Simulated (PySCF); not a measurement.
H4Al2Cl2, singlet, CAM-B3LYP/def2-SVP optimised geometry.

```
8

Al    -1.77     1.31     2.19
Al    -0.31    -0.68     0.00
Cl    -1.04    -0.89     2.19
H     -0.81     2.14     3.11
H     -3.34     1.30     2.19
Cl    -1.04     1.52     0.00
H      1.26    -0.68     0.00
H     -1.26    -1.52    -0.92
```

Density from CAM-B3LYP/def2-TZVP (PySCF 2.14.0) at that geometry.

Minimum of the electron density along straight lines between bonded atoms, close to the bond critical point (lines longer than 1.1 times the sum of covalent radii, or with two minima, are not listed):

```
bond     length / Å  ρ at the minimum / e bohr⁻³  ∇²ρ there / e bohr⁻⁵  position (fraction from the first atom)
-------  ----------  ---------------------------  --------------------  ---------------------------------------
Al1–Cl3       2.318                        0.045                  0.16                                     0.37
Al2–Cl3       2.318                        0.045                  0.16                                     0.37
Al1–H4        1.569                        0.087                  0.21                                     0.51
Al1–H5        1.569                        0.087                  0.21                                     0.51
Al1–Cl6       2.318                        0.045                  0.16                                     0.37
Al2–Cl6       2.318                        0.045                  0.16                                     0.37
Al2–H7        1.569                        0.087                  0.21                                     0.51
Al2–H8        1.569                        0.087                  0.21                                     0.51
```
